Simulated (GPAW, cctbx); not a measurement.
# By hand: from a DFT structure factor to an extinction distance in Mn3Sb

Mn3Sb, Pm-3m (no. 221), a = 3.8132 Å, b = 3.8132 Å, c = 3.8132 Å, α = 90.00°, β = 90.00°, γ = 90.00°.

```
atom  mult.  x    y    z
 Sb1      1  0    0    0
 Mn1      3  0  1/2  1/2
```

The structure was built from the Cu3Au structure type, with a starting volume within about 10 % of a database entry's, and then relaxed; it need not be the stable form.

A DFT run (GPAW, PBE, 450 eV, 6×6×6 k-points, Fermi–Dirac width 0.1 eV, spin-polarised) gives the static X-ray structure factor of 010 as 23.545 e for the conventional cell; superposed free atoms give 23.832 e. **Problem.** Find the Fourier component V of the crystal potential and the two-beam extinction distance at 300 kV in both cases, then the holographic phase shift per nanometre.

**1. Geometry**

The cell volume is Ω = 55.45 Å³ and d(010) = 3.8132 Å, so g = 1/d = 0.2622 Å⁻¹.

**2. The nuclei**

Electrons feel nuclei as well as electrons, so the nuclear charges are summed with the same phases.

Phase sums Σ exp(2πi h·x), turned so that the total is real and positive: Sb +1.000, Mn -1.000. Then F_Z = 51 × (+1.000) + 25 × (-1.000) = 26.00 e. The electron term has the same sign for this reflection.

**3. Mott–Bethe**

Poisson's equation, term by term, gives V = (e/4πε₀)(F_Z − F)/(πΩg²), with e/4πε₀ = 14.3996 V Å.

The prefactor is 14.3996 × 3.8132²/(π × 55.45) = 1.20199 V per electron. Free atoms: (26.00 − 23.832) × 1.20199 = 2.606 V. Crystal: (26.00 − 23.545) × 1.20199 = 2.951 V. F changes by -1.20 % and V by +13.2 %: the same 0.29 e is measured against F_Z − F = 2.2 e in place of F = 23.8 e.

**4. Extinction distance**

In the two-beam case ξ = 1/(λU) with U = 2γm₀eV/h², that is ξ = 150.41 V Å²/(γλV).

At 300 kV, λ = 0.01969 Å and γ = 1.5871. Free atoms: ξ = 1847 Å. Crystal: ξ = 1631 Å. The thickness fringes go as sin²(πt/ξ), so the two patterns slip by a quarter of a period when t|1/ξ₁ − 1/ξ₀| = 1/4, at t ≈ 349 nm. Thermal motion, absorption and many-beam coupling, left out here, change a real pattern.

**5. Phase shift**

A slab run (normal [001], unrelaxed) gives a mean inner potential of 23.80 V; free atoms give 28.00 V. The phase shift is φ = C_E V₀ t, with C_E = (2π/λE)(E + m₀c²)/(E + 2m₀c²).

C_E = 6.526 × 10⁻³ rad/(V nm). The shift is 0.1553 rad/nm in the crystal and 0.1828 rad/nm for free atoms. A sample 50 nm thick gives φ = 7.77 rad; read with the free-atom value it would seem 42.5 nm thick.

**6. Answer**

V(010) is 2.95 V against 2.61 V, and ξ is 1631 against 1847 Å. The phase shift is 0.155 rad/nm, and free atoms would misjudge a thickness by -15 %. Limits: static atoms, two beams; a ferromagnetic start is the only order tried, and the real ground state may be antiferromagnetic or insulating.

Wall times in the study that this comes from, which may hold more runs than are used here (Mn3Sb), on shared hosts:

| program | run | level | atoms | k-mesh | cutoff | hardware | wall time |
| --- | --- | --- | --- | --- | --- | --- | --- |
| GPAW | relaxation | PBE, spin-polarised | 4 | 5×5×5 | 570 eV | 4 MPI ranks of Arm Neoverse N1 | 92 s |
| GPAW | SCF and density | PBE, spin-polarised | 4 | 6×6×6 | 450 eV | 4 MPI ranks of Arm Neoverse N1 | 32 s |
| cctbx | structure factors | – | – | – | – | 1 thread of Arm Neoverse N1 | 0.45 s |
| GPAW | slab of the crystal | PBE, spin-polarised | – | 5×5×1 | 450 eV | 4 MPI ranks of Arm Neoverse N1 | 18 min |

Each time is that of one step. Some steps read the files of earlier runs, which need not all be listed here.

[Outputs are excerpts: Python notices, other lines and further rows are left out; steps that failed or that the build refused (PBEsol, TPSS) are not shown.]

[Logs are printed without paths, hosts, clocks, repeated set-up lines and the standing remarks that a program may print on its own settings, such as how far it seeks lower states.]
